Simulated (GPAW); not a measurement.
## Do energy and pressure agree? Two volumes of LiH (I4mm, 2 atoms in the cell)

```xyz
2
Lattice="0.0000 2.0502 2.0502 2.0502 0.0000 2.0502 2.0502 2.0502 0.0000" Properties=species:S:1:pos:R:3 pbc="T T T"
Li     0.0000     0.0000     0.0500
H      2.0502     2.0502     2.0502
```

Computed with PBE, GPAW PAW datasets PBE (gpaw-data 1.0.1) (plane waves; GPAW).

Settings: mode = pw; ecut = 2040 eV; xc = PBE; kpts = 5 5 5; mesh shift (steps) = 0 0 0; occupations.name = fermi-dirac; occupations.width = 0.05 eV; nbands = -4; convergence.bands = -2; symmetry.symmorphic = false. This cutoff ends a ladder whose last two steps agree within 1 meV/atom.

The second cell is the first with its lattice scaled by 0.98, at the same fractional positions.

The starting cell has typed, rounded lattice constants, without a prior relaxation at this level. Its lattice was rescaled by up to half a per cent. One atom was moved a little off its site on purpose.

| cell | volume (Å³/atom) | pressure (GPa) | F less the first cell's (meV/atom) |
|---|---|---|---|
| first | 8.6176 | -1.79 | 0.00 |
| second | 8.1109 | 0.29 | ? |

Problem. Estimate the energy of the second cell from the pressures, and the bulk modulus between the two volumes.

Solution. With P = −dF/dV, the trapezoid gives ΔF ≈ −(P₁ + P₂)/2 · ΔV = −(-0.750 GPa) · (-0.5067 Å³) = -2.37 meV/atom (1 eV/Å³ = 160.22 GPa). The modulus at fixed fractional positions is B = −ΔP/Δln V = 34 GPa, a mean over the interval. P(V) is curved, so the trapezoid lies high by about |ΔV|³·B·(1 + B′)/(12·V̄²) = 0.17 meV/atom for an assumed B′ = 4, which leaves -2.54 meV/atom. The runs gave -2.52 meV/atom, a miss of 0.02 meV/atom. Cases were kept where this miss is small, so the page shows the method and is no test of it.

Left out of this page: 15 runs of the series outside the window shown, repeating another row's setting, or not comparable.
